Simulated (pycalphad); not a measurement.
All values are pycalphad results on the COST 507 light-alloy database (1999) (1 atm), not direct measurements. These are 1990s assessments: newer ones move some temperatures and phases. Amounts are mole fractions of atoms.

Question: Give the equilibrium state of Sn-47.85Zn (at.%) at 400 K.

Answer: 
```
T = 400.00 K, P = 101325 Pa, N = 1 mol of atoms
G = -19069 J/mol, H = 2759 J/mol, S = 54.57 J/(mol K)  (SER reference)
chemical potentials (J/mol): Sn -20916, Zn -17055
phase             fraction      x(Sn)      x(Zn)
BCT_A5              0.5234     0.9962     0.0038
HCP_ZN              0.4766   8.61e-05     0.9999
```

Question: Give the equilibrium state of Sn-47.85Zn (at.%) at 560 K.

Answer: 
```
T = 560.00 K, P = 101325 Pa, N = 1 mol of atoms
G = -29746 J/mol, H = 15004 J/mol, S = 79.91 J/(mol K)  (SER reference)
chemical potentials (J/mol): Sn -33461, Zn -25697
phase             fraction      x(Sn)      x(Zn)
LIQUID              0.7798     0.6684     0.3316
HCP_ZN              0.2202     0.0013     0.9987
```

HCP_ZN is hcp (Zn); BCT_A5 is bct (Sn).
